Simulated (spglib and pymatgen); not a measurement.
Space group P6₄22 (No. 181); a = b = 5.314 Å, c = 11.711 Å, α = β = 90.00°, γ = 120.00°

```json
[
 {"atom": "Fe", "site": "3d", "symmetry": "222", "x": "0.5000", "y": "0.0000", "z": "0.5000"},
 {"atom": "P", "site": "3c", "symmetry": "222", "x": "0.5000", "y": "0.0000", "z": "0.0000"},
 {"atom": "O", "site": "12k", "symmetry": "1", "x": "0.4228", "y": "0.1868", "z": "0.0747"}
]
```

All O atoms are moved by 0.15 Å along [110], the rest is kept.

Problem. What space group results, and how do the sites split?

Solution. Monoclinic, point group 2 (order 2, from 12), Pearson symbol mS36. (No energy is implied.) Sites in one of the equivalent settings:

Space group C2 (No. 5); a = 9.2039 Å, b = 5.3138 Å, c = 11.7111 Å, α = 90.00°, β = 90.00°, γ = 90.00°

```json
[
 {"atom": "Fe", "site": "4c", "symmetry": "1", "x": "0.2500", "y": "0.2500", "z": "0.3333"},
 {"atom": "Fe", "site": "2a", "symmetry": "2", "x": "0.0000", "y": "0.5000", "z": "0.0000"},
 {"atom": "P", "site": "4c", "symmetry": "1", "x": "0.2500", "y": "0.2500", "z": "0.8333"},
 {"atom": "P", "site": "2b", "symmetry": "2", "x": "0.0000", "y": "0.5000", "z": "0.5000"},
 {"atom": "O", "site": "4c", "symmetry": "1", "x": "0.1180", "y": "0.7234", "z": "0.0920"},
 {"atom": "O", "site": "4c", "symmetry": "1", "x": "0.4066", "y": "0.1988", "z": "0.4253"},
 {"atom": "O", "site": "4c", "symmetry": "1", "x": "0.2114", "y": "0.0037", "z": "0.2414"},
 {"atom": "O", "site": "4c", "symmetry": "1", "x": "0.3820", "y": "0.8331", "z": "0.0920"},
 {"atom": "O", "site": "4c", "symmetry": "1", "x": "0.0934", "y": "0.3576", "z": "0.4253"},
 {"atom": "O", "site": "4c", "symmetry": "1", "x": "0.2114", "y": "0.0528", "z": "0.7586"}
]
```

Coordinates from mp-19752 of the Materials Project (computed, not measured). Analysis: spglib and pymatgen, 0.01 Å.
